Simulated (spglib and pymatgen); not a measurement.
Space group I4/mmm (No. 139); a = 4.303 Å, b = 4.303 Å, c = 19.215 Å, α = 90.00°, β = 90.00°, γ = 90.00°

```json
[
 {"atom": "Pr", "site": "4e", "symmetry": "4mm", "x": "0.0000", "y": "0.0000", "z": "0.3746"},
 {"atom": "P", "site": "4e", "symmetry": "4mm", "x": "0.0000", "y": "0.0000", "z": "0.0698"},
 {"atom": "P", "site": "4d", "symmetry": "-4m2", "x": "0.0000", "y": "0.5000", "z": "0.2500"},
 {"atom": "Pt", "site": "4e", "symmetry": "4mm", "x": "0.0000", "y": "0.0000", "z": "0.1942"},
 {"atom": "Pt", "site": "4c", "symmetry": "mmm.", "x": "0.0000", "y": "0.5000", "z": "0.0000"}
]
```

**Question.** Generate every atomic position in the conventional cell.

**Answer.** 20 atoms, in fractional coordinates:

```csv
atom,x,y,z
Pr,0.0000,0.0000,0.3746
Pr,0.0000,0.0000,0.6254
Pr,0.5000,0.5000,0.1254
Pr,0.5000,0.5000,0.8746
P,0.0000,0.0000,0.0698
P,0.0000,0.0000,0.9302
P,0.5000,0.5000,0.4302
P,0.5000,0.5000,0.5698
P,0.0000,0.5000,0.2500
P,0.0000,0.5000,0.7500
P,0.5000,0.0000,0.2500
P,0.5000,0.0000,0.7500
Pt,0.0000,0.0000,0.1942
Pt,0.0000,0.0000,0.8058
Pt,0.5000,0.5000,0.3058
Pt,0.5000,0.5000,0.6942
Pt,0.0000,0.5000,0.0000
Pt,0.0000,0.5000,0.5000
Pt,0.5000,0.0000,0.0000
Pt,0.5000,0.0000,0.5000
```

Coordinates from mp-1205688 of the Materials Project (computed, not measured). Worked out with spglib and pymatgen to 0.01 Å.
